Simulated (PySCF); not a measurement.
The group X on silaethenyl-X is varied. Isolated molecules, 0 K electronic values unless said otherwise. One relaxed conformer stands for each flexible species; it need not be the lowest. Strings in code marks are SMILES.

These are ωB97X-D3(BJ)/def2-TZVP // PBE0-D3(BJ)/def2-TZVP run with PySCF values and carry that method's errors. All candidates: neutral, multiplicity 1. Delta-SCF ions had no search for a lower state. Excitations are Tamm–Dancoff values on a coarser integration grid. The basis has no diffuse functions, so Rydberg states are missing or too high.

vertical ionisation energy (Delta-SCF): 8.70 eV
T1 excitation (TDA): 3.04 eV
brightest of the four lowest singlets (TDA): 5.55 eV

Q: Name which member has these values.
A. `C=[SiH]SC` (C–Si–S–C torsion 0°)
B. `C=[SiH]F`
C. `C=[SiH]C=O` (C–Si–C–O torsion 0°)
D. `C=[SiH]Br`

A: D, `C=[SiH]Br`. The others give `C=[SiH]C=O` (C–Si–C–O torsion 0°): 8.89 eV, 2.26 eV, 4.65 eV; `C=[SiH]SC` (C–Si–S–C torsion 0°): 8.11 eV, 3.18 eV, 5.42 eV; `C=[SiH]F`: 8.91 eV, 3.44 eV, 5.94 eV
